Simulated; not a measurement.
Consider interstitial H in Cs2Zn3S4 (Ibam), charge state +1. Computed with PBE, PAW (plane waves to 420 eV).

Input file:

Input for a build of the program from before 0.2:
```yaml
crystal:
  lattice:
    - [11.80539796, 0.0, 0.0]
    - [0.0, 11.48293178, 0.0]
    - [0.0, 0.0, 14.10903897]
  atoms:
    - { symbol: Cs, position: [0.3837159, 0.8802002, -0.0032623] }
    - { symbol: Cs, position: [0.8821185, 0.8800232, -0.0014967] }
    - { symbol: Cs, position: [0.1166467, 0.1208522, -0.0018415] }
    - { symbol: Cs, position: [0.6172516, 0.120463, -0.0007335] }
    - { symbol: Cs, position: [0.1320729, 0.619843, -0.0034487] }
    - { symbol: Cs, position: [0.6331574, 0.6207943, -0.0014474] }
    - { symbol: Cs, position: [0.3669423, 0.3791138, -0.0009245] }
    - { symbol: Cs, position: [0.8668091, 0.3793035, -0.0012064] }
    - { symbol: Zn, position: [-0.0002506, 0.4999819, 0.7498045] }
    - { symbol: Zn, position: [0.5008852, 0.5003539, 0.7506369] }
    - { symbol: Zn, position: [-0.0020482, 0.4990197, 0.2490549] }
    - { symbol: Zn, position: [0.5034303, 0.4975756, 0.2516416] }
    - { symbol: Zn, position: [0.2494822, 0.2731138, 0.7500809] }
    - { symbol: Zn, position: [0.749805, 0.2734927, 0.7501732] }
    - { symbol: Zn, position: [0.2417093, 0.7126421, 0.2425633] }
    - { symbol: Zn, position: [0.751607, 0.7266708, 0.2498115] }
    - { symbol: Zn, position: [0.2495429, 0.726445, 0.749968] }
    - { symbol: Zn, position: [0.7499593, 0.7265334, 0.7501975] }
    - { symbol: Zn, position: [0.2496169, 0.2751363, 0.2500411] }
    - { symbol: Zn, position: [0.7492449, 0.2727914, 0.249197] }
    - { symbol: S, position: [0.3889973, 0.6336607, 0.1610237] }
    - { symbol: S, position: [0.8887675, 0.63271, 0.1579461] }
    - { symbol: S, position: [0.1117933, 0.36825, 0.8413603] }
    - { symbol: S, position: [0.6124679, 0.368337, 0.8419878] }
    - { symbol: S, position: [0.1121123, 0.3690752, 0.1583493] }
    - { symbol: S, position: [0.6120631, 0.3684691, 0.1577108] }
    - { symbol: S, position: [0.3873738, 0.6321266, 0.8412299] }
    - { symbol: S, position: [0.8874053, 0.6314925, 0.8415432] }
    - { symbol: S, position: [0.387218, 0.3697271, 0.3412525] }
    - { symbol: S, position: [0.8862421, 0.3690987, 0.3403779] }
    - { symbol: S, position: [0.1122603, 0.6313516, 0.6586296] }
    - { symbol: S, position: [0.6123913, 0.6317055, 0.6588268] }
    - { symbol: S, position: [0.111825, 0.6309245, 0.3431244] }
    - { symbol: S, position: [0.6138839, 0.6307812, 0.3423553] }
    - { symbol: S, position: [0.3872705, 0.3692283, 0.6602708] }
    - { symbol: S, position: [0.8871255, 0.368603, 0.6588839] }
    - { symbol: Cs, position: [0.1310442, 0.3795845, 0.5015005] }
    - { symbol: Cs, position: [0.6340267, 0.378903, 0.5007145] }
    - { symbol: Cs, position: [0.3700168, 0.6151652, 0.5077424] }
    - { symbol: Cs, position: [0.8667964, 0.6201394, 0.501516] }
    - { symbol: Cs, position: [0.3840377, 0.1251817, 0.5040279] }
    - { symbol: Cs, position: [0.8809451, 0.1219431, 0.5003391] }
    - { symbol: Cs, position: [0.1125553, 0.8800733, 0.5032492] }
    - { symbol: Cs, position: [0.6190083, 0.8804691, 0.5038638] }
    - { symbol: Zn, position: [0.2406329, 0.0069125, 0.248357] }
    - { symbol: Zn, position: [0.750767, 0.000713, 0.2501368] }
    - { symbol: Zn, position: [0.2501115, -0.0002415, 0.7490492] }
    - { symbol: Zn, position: [0.7499428, 0.0002281, 0.750343] }
    - { symbol: Zn, position: [-0.0021991, 0.7732399, 0.251099] }
    - { symbol: Zn, position: [0.5048203, 0.765922, 0.250013] }
    - { symbol: Zn, position: [-0.0005863, 0.2266853, 0.7496715] }
    - { symbol: Zn, position: [0.5000158, 0.227073, 0.7506415] }
    - { symbol: Zn, position: [-0.0013268, 0.2279658, 0.2488826] }
    - { symbol: Zn, position: [0.4997502, 0.2273144, 0.2504289] }
    - { symbol: Zn, position: [-0.0001185, 0.7728432, 0.7503811] }
    - { symbol: Zn, position: [0.4996076, 0.7734886, 0.7492195] }
    - { symbol: S, position: [0.1369926, 0.1314834, 0.6585345] }
    - { symbol: S, position: [0.6374687, 0.1322041, 0.6594427] }
    - { symbol: S, position: [0.3731516, 0.8793314, 0.3376319] }
    - { symbol: S, position: [0.8619917, 0.8688642, 0.3420628] }
    - { symbol: S, position: [0.3620558, 0.8682032, 0.6567041] }
    - { symbol: S, position: [0.8626354, 0.8683453, 0.6597538] }
    - { symbol: S, position: [0.1356017, 0.1333851, 0.3434757] }
    - { symbol: S, position: [0.6371563, 0.1317089, 0.3410736] }
    - { symbol: S, position: [0.1379818, 0.8686267, 0.8411334] }
    - { symbol: S, position: [0.6369274, 0.8685734, 0.8409121] }
    - { symbol: S, position: [0.3616512, 0.1308315, 0.1595801] }
    - { symbol: S, position: [0.8624388, 0.1311579, 0.1578493] }
    - { symbol: S, position: [0.3619657, 0.1308193, 0.8409301] }
    - { symbol: S, position: [0.8623546, 0.131839, 0.8414074] }
    - { symbol: S, position: [0.1414652, 0.8659253, 0.1625183] }
    - { symbol: S, position: [0.6367794, 0.8680789, 0.1593196] }
    - { symbol: H, position: [0.3589502, 0.8643314, 0.4368321] }
  symmetry: { detect: false }
basis:
  ecutwfc: 420
  ecutrho_ratio: 4
  xc_grid: 2
kpoints:
  mp_grid: { grid: [1, 1, 1] }
hamiltonian:
  xc: pbe
  dispersion: none
  pseudopotentials: { kind: paw }
total_charge: 1
scf:
  occupations: { method: fermi_dirac, width: 0.01 }
  n_bands: 335
  lower_state_search: "off"
relax:
  f_tol: 0.025
  max_steps: 70
  adjacent_minimum: "off"
  escape_saddle: false
output:
  forces: true
```

Output (shortened: later set-up and iteration lines, positions, band rows cut):

```
Relaxation: its limit of steps is 70 (relax.max_steps)
WARN dft: RAYON_NUM_THREADS=4 ignored (pool sized by the plan → 4); use --threads N
Pseudopotentials: kind: paw
Pseudopotential: Cs, paw, valence charge 9
Pseudopotential: Zn, paw, valence charge 12
Pseudopotential: S, paw, valence charge 6
Pseudopotential: H, paw, valence charge 1
Functional definition: PBE
Crystal: 73 atoms, lattice volume = 1912.629 Å³
Basis set: ecut = 420 eV, 37391 PW (Γ), exchange–correlation on 160×160×192 points (8 copies of the dense FFT grid, shifted against one another)
Bands: 335, of which v1, the nominal top of the filled ones, is band 312 counted from 1 (311 counted from 0)
Symmetry: 1 space group operations
k-points: 1
Initial density: superposition of atomic densities (neutral atoms scaled as one to the charged cell's electrons …
Initial wavefunctions: pseudopotential atomic-orbital guess
Eigensolver: davidson (1 slots, one band per worker (no LLC map))
Functional: x = pbe(κ = 0.804, μ = 0.2195149727645171), c = pbe(β = 0.06672455060314922)
SCF iter   1: F=—  HF=-199346.603494 eV  |F-HF|=—  |Δ(HF+E_count)|=         —  Δρ=4.94e-3  dr2=5.83e-1  ethr=1.77e-3  ⟨swp⟩=6.0  Hψ=1502  notcnv=0  defer=11
all-band conjugate gradients solve this SCF's bands
preconditioner: auto → Resta (q_TF=auto, 2.264 Å⁻¹)
SCF iter   2: F=—  HF=-199346.459228 eV  |F-HF|=—  |Δ(HF+E_count)|=   1.44e-1  Δρ=1.02e-3  dr2=5.56e-2  ethr=9.34e-5  ⟨swp⟩=4.0  Hψ=641  notcnv=0  defer=19
SCF iter   3: F=—  HF=-199346.434478 eV  |F-HF|=—  |Δ(HF+E_count)|=   2.47e-2  Δρ=8.06e-4  dr2=3.14e-2  ethr=8.91e-6  ⟨swp⟩=3.0  Hψ=632  notcnv=0  defer=19
SCF iter   4: F=—  HF=-199346.429209 eV  |F-HF|=—  |Δ(HF+E_count)|=   5.27e-3  Δρ=3.75e-4  dr2=2.94e-3  ethr=5.03e-6  ⟨swp⟩=3.0  Hψ=540  notcnv=0  defer=19
SCF iter   5: F=—  HF=-199346.430088 eV  |F-HF|=—  |Δ(HF+E_count)|=   8.79e-4  Δρ=6.57e-5  dr2=1.12e-4  ethr=4.71e-7  ⟨swp⟩=2.0  Hψ=649  notcnv=0  defer=19
SCF iter   6: F=—  HF=-199346.430146 eV  |F-HF|=—  |Δ(HF+E_count)|=   5.71e-5  Δρ=5.15e-5  dr2=4.45e-5  ethr=1.80e-8  ⟨swp⟩=2.0  Hψ=612  notcnv=0  defer=19
SCF iter   7: F=—  HF=-199346.430159 eV  |F-HF|=—  |Δ(HF+E_count)|=   1.33e-5  Δρ=4.20e-5  dr2=2.46e-5  ethr=7.13e-9  ⟨swp⟩=2.0  Hψ=612  notcnv=0  defer=19
SCF iter   8: F=-199346.430151 eV  HF=-199346.430153 eV  |F-HF|=1.60e-6  |Δ(HF+E_count)|=   6.03e-6  Δρ=1.15e-5  dr2=2.90e-6  ethr=2.50e-9  ⟨swp⟩=4.0  Hψ=1085  notcnv=0
SCF 1 converged in 8 iterations: F = -199346.430151 eV  dr2 = 2.90e-6
relax step   1: F+E_penalty+E_count = -199346.43015119 eV  Δ(F+E_penalty+E_count) = +0.000e0 eV  max|allowed force component| = 1.175e0 eV/Å  Δτ_max = 0.0000 Å  (8 SCF iters, dr2 threshold 1.56e-5 eV, accepted)
density extrapolation: transplant  |δρ|_rms = 2.194e-2 e/Å³  SAD shift = 9.719e-2 e/Å³
SCF 2 converged in 6 iterations: F = -199346.686473 eV  dr2 = 6.57e-6
relax step   2: F+E_penalty+E_count = -199346.68647305 eV  Δ(F+E_penalty+E_count) = -2.563e-1 eV  max|allowed force component| = 6.433e-1 eV/Å  Δτ_max = 0.0806 Å  (6 SCF iters, dr2 threshold 8.62e-5 eV, accepted)
density extrapolation: transplant  |δρ|_rms = 2.198e-2 e/Å³  SAD shift = 6.507e-2 e/Å³
SCF 3 converged in 5 iterations: F = -199346.732077 eV  dr2 = 1.90e-5
relax step   3: F+E_penalty+E_count = -199346.73207668 eV  Δ(F+E_penalty+E_count) = -4.560e-2 eV  max|allowed force component| = 8.757e-2 eV/Å  Δτ_max = 0.0774 Å  (5 SCF iters, dr2 threshold 2.59e-5 eV, accepted)
density extrapolation: transplant  |δρ|_rms = 2.201e-2 e/Å³  SAD shift = 5.437e-2 e/Å³
SCF 4 converged in 8 iterations: F = -199346.741252 eV  dr2 = 4.47e-8
relax step   4: F+E_penalty+E_count = -199346.74125152 eV  Δ(F+E_penalty+E_count) = -9.175e-3 eV  max|allowed force component| = 7.302e-2 eV/Å  Δτ_max = 0.0603 Å  (8 SCF iters, accepted)
density extrapolation: transplant  |δρ|_rms = 2.201e-2 e/Å³  SAD shift = 6.106e-2 e/Å³
SCF 5 converged in 8 iterations: F = -199346.746584 eV  dr2 = 7.58e-8
relax step   5: F+E_penalty+E_count = -199346.74658445 eV  Δ(F+E_penalty+E_count) = -5.333e-3 eV  max|allowed force component| = 1.200e-1 eV/Å  Δτ_max = 0.1032 Å  (8 SCF iters, accepted)
density extrapolation: transplant  |δρ|_rms = 2.200e-2 e/Å³  SAD shift = 1.298e-2 e/Å³
SCF 6 converged in 5 iterations: F = -199346.748144 eV  dr2 = 1.72e-6
relax step   6: F+E_penalty+E_count = -199346.74814381 eV  Δ(F+E_penalty+E_count) = -1.559e-3 eV  max|allowed force component| = 7.645e-2 eV/Å  Δτ_max = 0.0411 Å  (5 SCF iters, dr2 threshold 1.00e-5 eV, accepted)
density extrapolation: transplant  |δρ|_rms = 2.201e-2 e/Å³  SAD shift = 3.102e-2 e/Å³
SCF 7 converged in 6 iterations: F = -199346.751398 eV  dr2 = 6.05e-7
relax step   7: F+E_penalty+E_count = -199346.75139799 eV  Δ(F+E_penalty+E_count) = -3.254e-3 eV  max|allowed force component| = 7.435e-2 eV/Å  Δτ_max = 0.0573 Å  (6 SCF iters, dr2 threshold 2.37e-6 eV, accepted)
density extrapolation: transplant  |δρ|_rms = 2.202e-2 e/Å³  SAD shift = 3.211e-2 e/Å³
SCF 8 converged in 6 iterations: F = -199346.755881 eV  dr2 = 1.34e-6
relax step   8: F+E_penalty+E_count = -199346.75588095 eV  Δ(F+E_penalty+E_count) = -4.483e-3 eV  max|allowed force component| = 2.562e-1 eV/Å  Δτ_max = 0.1201 Å  (6 SCF iters, dr2 threshold 2.24e-6 eV, accepted)
density extrapolation: transplant  |δρ|_rms = 2.201e-2 e/Å³  SAD shift = 3.446e-2 e/Å³
SCF 9 converged in 5 iterations: F = -199346.763446 eV  dr2 = 1.76e-5
relax step   9: F+E_penalty+E_count = -199346.76344562 eV  Δ(F+E_penalty+E_count) = -7.565e-3 eV  max|allowed force component| = 4.919e-1 eV/Å  Δτ_max = 0.1071 Å  (5 SCF iters, dr2 threshold 6.21e-5 eV, accepted)
density extrapolation: transplant  |δρ|_rms = 2.200e-2 e/Å³  SAD shift = 1.590e-1 e/Å³
SCF 10 converged in 6 iterations: F = -199346.767768 eV  dr2 = 1.35e-5
relax step  10: F+E_penalty+E_count = -199346.76776779 eV  Δ(F+E_penalty+E_count) = -4.322e-3 eV  max|allowed force component| = 1.020e0 eV/Å  Δτ_max = 0.1984 Å  (6 SCF iters, dr2 threshold 1.00e-4 eV, accepted)
density extrapolation: transplant  |δρ|_rms = 2.197e-2 e/Å³  SAD shift = 1.603e-1 e/Å³
SCF 11 converged in 6 iterations: F = -199346.872860 eV  dr2 = 1.45e-5
relax step  11: F+E_penalty+E_count = -199346.87285966 eV  Δ(F+E_penalty+E_count) = -1.051e-1 eV  max|allowed force component| = 1.708e-1 eV/Å  Δτ_max = 0.2000 Å  (6 SCF iters, dr2 threshold 1.00e-4 eV, accepted)
density extrapolation: transplant  |δρ|_rms = 2.204e-2 e/Å³  SAD shift = 5.952e-2 e/Å³
SCF 12 converged in 7 iterations: F = -199346.871416 eV  dr2 = 2.31e-7
relax step  12: F+E_penalty+E_count = -199346.87141594 eV  Δ(F+E_penalty+E_count) = +1.444e-3 eV  max|allowed force component| = 1.660e-1 eV/Å  Δτ_max = 0.0882 Å  (7 SCF iters, dr2 threshold 1.82e-6 eV, rejected (line search))
density extrapolation: transplant  |δρ|_rms = 2.205e-2 e/Å³  SAD shift = 4.798e-2 e/Å³
SCF 13 converged in 8 iterations: F = -199346.881875 eV  dr2 = 5.04e-8
relax step  13: F+E_penalty+E_count = -199346.88187491 eV  Δ(F+E_penalty+E_count) = -9.015e-3 eV  max|allowed force component| = 8.072e-2 eV/Å  Δτ_max = 0.0436 Å  (8 SCF iters, accepted)
density extrapolation: transplant  |δρ|_rms = 2.205e-2 e/Å³  SAD shift = 1.621e-2 e/Å³
SCF 14 converged in 7 iterations: F = -199346.890368 eV  dr2 = 7.09e-8
relax step  14: F+E_penalty+E_count = -199346.89036803 eV  Δ(F+E_penalty+E_count) = -8.493e-3 eV  max|allowed force component| = 4.588e-2 eV/Å  Δτ_max = 0.0975 Å  (7 SCF iters, accepted)
density extrapolation: transplant  |δρ|_rms = 2.204e-2 e/Å³  SAD shift = 2.355e-2 e/Å³
SCF 15 converged in 8 iterations: F = -199346.897043 eV  dr2 = 4.58e-8
relax step  15: F+E_penalty+E_count = -199346.89704335 eV  Δ(F+E_penalty+E_count) = -6.675e-3 eV  max|allowed force component| = 1.214e-1 eV/Å  Δτ_max = 0.1482 Å  (8 SCF iters, accepted)
density extrapolation: transplant  |δρ|_rms = 2.202e-2 e/Å³  SAD shift = 2.816e-2 e/Å³
SCF 16 converged in 5 iterations: F = -199346.898503 eV  dr2 = 3.95e-6
relax step  16: F+E_penalty+E_count = -199346.89850282 eV  Δ(F+E_penalty+E_count) = -1.459e-3 eV  max|allowed force component| = 2.819e-2 eV/Å  Δτ_max = 0.0466 Å  (5 SCF iters, dr2 threshold 4.76e-6 eV, accepted)
density extrapolation: transplant  |δρ|_rms = 2.203e-2 e/Å³  SAD shift = 1.271e-2 e/Å³
SCF 17 converged in 7 iterations: F = -199346.899151 eV  dr2 = 1.14e-8
relax step  17: F+E_penalty+E_count = -199346.89915100 eV  Δ(F+E_penalty+E_count) = -6.482e-4 eV  max|allowed force component| = 1.501e-2 eV/Å  Δτ_max = 0.0193 Å  (7 SCF iters, accepted)
SCF converged after 7 iterations
Free energy (F): -199346.899151 eV
Harris-Foulkes:  -199346.899151 eV  (|F-HF|=3.70e-9)
Internal energy: -199346.899151 eV  (E = F + TS)
E sigma→0 (E₀):  -199346.899151 eV
Fermi energy:    6.418017 eV
--- Per-component energies (eV) ---
  E_band       = -669.570507
  E_kinetic    = 8853.153923
  E_local      = -65124.584195  (includes V_loc(G=0)·N_el)
  E_nonlocal   = 16148.676023
  E_hartree    = 27793.386339
  E_xc         = -9199.183583
  E_vxc        = -6081.699987  (∫ρ·V_xc dr)
  E_paw        = -144167.647863  (= ΣΔE_a)
  E_vpaw       = -10051.887525  (= ΣTr[D̂ρ^β])
  E_aug_tail   = -0.009755  (compensation charges beyond the density's cutoff)
  E_ewald      = -33650.690039
  E_smearing   = -0.000000  (= −TS)
  E_closure    = -0.000000  (closes the sum)
  E_deformation_potential = 12.048968  (in the stress; not in F)
  Σ components = -199346.899151   (vs F -199346.899151, Δ=0.00e0)
  [band-id]    e_kinetic+e_local+e_nonlocal+2·e_hartree+e_vxc+e_vpaw+e_augmentation_tail = -669.578839   (vs E_band -669.570507, Δ=-8.33e-3)
--- Forces (eV/Å), atoms counted from 1 ---
  atom   1  Cs     0.00081398     0.00103233    -0.00409593
  atom   2  Cs     0.00085324     0.00002956    -0.00209129
  atom   3  Cs    -0.00056412     0.00037175    -0.00355714
  atom   4  Cs     0.00015715     0.00012530    -0.00359663
  atom   5  Cs    -0.00116495     0.00060848    -0.00410905
  atom   6  Cs     0.00013359    -0.00035972    -0.00324088
  atom   7  Cs    -0.00039890     0.00036985    -0.00228512
  atom   8  Cs    -0.00026515    -0.00046550    -0.00247009
  atom   9  Zn     0.00039058    -0.00096130     0.00106675
  atom  10  Zn    -0.00114952    -0.00002744     0.00008891
  atom  11  Zn    -0.00335080    -0.00772560    -0.00181238
  atom  12  Zn     0.00179860    -0.00324486     0.00105121
  atom  13  Zn    -0.00009316     0.00035251     0.00006665
  atom  14  Zn     0.00069108    -0.00027398     0.00088501
  atom  15  Zn    -0.00698740    -0.00068302    -0.00389981
  atom  16  Zn    -0.00063155    -0.00057823     0.00068867
  atom  17  Zn     0.00042690    -0.00057686     0.00026559
  atom  18  Zn    -0.00013845     0.00000201    -0.00002569
  atom  19  Zn    -0.00245491     0.00270978    -0.00145198
  atom  20  Zn     0.00038294     0.00229957    -0.00264003
  atom  21  S     -0.00440966     0.00689849     0.00772888
  atom  22  S      0.00069196     0.00019014     0.00178703
  atom  23  S     -0.00032523     0.00047930     0.00079687
  atom  24  S     -0.00043541     0.00030651     0.00023324
  atom  25  S      0.00055290     0.00137933     0.00407229
  atom  26  S     -0.00014249    -0.00106711     0.00266479
  atom  27  S     -0.00052049     0.00056645     0.00196433
  atom  28  S      0.00051104     0.00100952     0.00070930
  atom  29  S     -0.00098325    -0.00030642     0.00011431
  atom  30  S      0.00109886     0.00167845    -0.00077787
  atom  31  S      0.00032463     0.00090546    -0.00189244
  atom  32  S      0.00109593     0.00020675    -0.00075924
  atom  33  S      0.00503153     0.00719387     0.00066382
  atom  34  S     -0.00225386     0.00385034     0.00026989
  atom  35  S      0.00014494    -0.00005683    -0.00321711
  atom  36  S     -0.00042606     0.00056526    -0.00184121
  atom  37  Cs     0.00075471     0.00147958     0.00206664
  atom  38  Cs     0.00012107    -0.00075278     0.00275153
  atom  39  Cs    -0.00358213    -0.00065222     0.00179507
  atom  40  Cs     0.00105826    -0.00120888     0.00205799
  atom  41  Cs    -0.00104726     0.00281202     0.00474651
  atom  42  Cs    -0.00004833    -0.00043372     0.00275958
  atom  43  Cs    -0.00051060    -0.00082881     0.00240154
  atom  44  Cs     0.00124819     0.00017970     0.00401563
  atom  45  Zn    -0.01110418     0.00504739    -0.00637346
  atom  46  Zn     0.00135615     0.00226764     0.00035639
  atom  47  Zn     0.00060112    -0.00000372    -0.00101674
  atom  48  Zn     0.00049062     0.00075040     0.00131906
  atom  49  Zn    -0.00255402     0.00061355     0.00224870
  atom  50  Zn     0.01338248    -0.00647571    -0.00111652
  atom  51  Zn    -0.00023689     0.00039586     0.00062550
  atom  52  Zn     0.00026715     0.00039789    -0.00002566
  atom  53  Zn    -0.00050619     0.00193665    -0.00105585
  atom  54  Zn     0.00092208     0.00233313     0.00080518
  atom  55  Zn     0.00003280    -0.00095161     0.00084647
  atom  56  Zn    -0.00034476    -0.00050106     0.00150534
  atom  57  S      0.00097677    -0.00114007    -0.00237052
  atom  58  S     -0.00084868    -0.00061318    -0.00226065
  atom  59  S      0.01473068     0.00755754    -0.00602284
  atom  60  S      0.00126976    -0.00153300     0.00045044
  atom  61  S      0.00038056     0.00031258    -0.00699389
  atom  62  S     -0.00078530     0.00042254    -0.00234855
  atom  63  S      0.00141287    -0.00409228     0.00039797
  atom  64  S     -0.00154045    -0.00297635    -0.00158858
  atom  65  S     -0.00016418    -0.00078027     0.00197184
  atom  66  S      0.00031030     0.00057058     0.00134073
  atom  67  S      0.00168366    -0.00454534     0.00237861
  atom  68  S     -0.00107061    -0.00180179     0.00222729
  atom  69  S      0.00005547    -0.00002152     0.00155775
  atom  70  S     -0.00004132    -0.00072424     0.00096471
  atom  71  S      0.01012115    -0.00109957     0.00875380
  atom  72  S     -0.00231727     0.00225058     0.00156044
  atom  73  H     -0.01288544    -0.01501188    -0.00207569
  max |Σ_I F_I| component: 1.62e-5 eV/Å
--- Band table ---
  band table: none
--- Relaxed structure (17 steps of the walk, 16 accepted, 0 SCFs on fresh bases) ---
  F+E_penalty+E_count = -199346.89915100 eV   max|allowed force component| = 1.501e-2 eV/Å
```
